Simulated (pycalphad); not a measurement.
All values are pycalphad results on the COST 507 light-alloy database (1999) (1 atm), not direct measurements. No gas phase is included, though pure Mg would boil below 1327 °C. The data set is of 1999 and partly superseded. Amounts are mole fractions of atoms.

Task: Give the equilibrium state of Cr-0.72Mg (at.%) at 627 °C.

Result: bcc, fraction 0.993, with 0.01 Mg at.%; hcp, fraction 0.007, with >99.99 Mg at.%.

Task: Give the equilibrium state of Cr-0.72Mg (at.%) at 1327 °C.

Result: bcc, fraction 0.993, with <0.01 Mg at.%; liquid, fraction 0.007, with 99.87 Mg at.%.
